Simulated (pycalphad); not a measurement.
# Freezing of Al-Zn alloys with rising Zn

All values are pycalphad results on the COST 507 light-alloy database (1999) (1 atm), not direct measurements. The database dates from 1999; later assessments differ in places, in temperatures and in the compounds included. Amounts are mole fractions of atoms.

Scheil-Gulliver runs (no diffusion in the solid, steps of 2 K) beside full equilibrium.

```tsv
alloy	liquidus (°C)	Scheil, half solid (°C)	Scheil, 80 % solid (°C)	Scheil, invariant end (°C)	liquid left at that end	equilibrium solidus (°C)
Al-23.38Zn (at.%)	582	550	483	381	0.08	491
Al-46.75Zn (at.%)	523	457	at the invariant end	381	0.26	433
Al-70.13Zn (at.%)	(withheld)	(withheld)	at the invariant end	381	(withheld)	(withheld)
```

Fill in the missing entries.


- Al-70.13Zn (at.%), liquidus (°C): 459
- Al-70.13Zn (at.%), Scheil, half solid (°C): at the invariant end
- Al-70.13Zn (at.%), liquid left at that end: 0.52
- Al-70.13Zn (at.%), equilibrium solidus (°C): 381
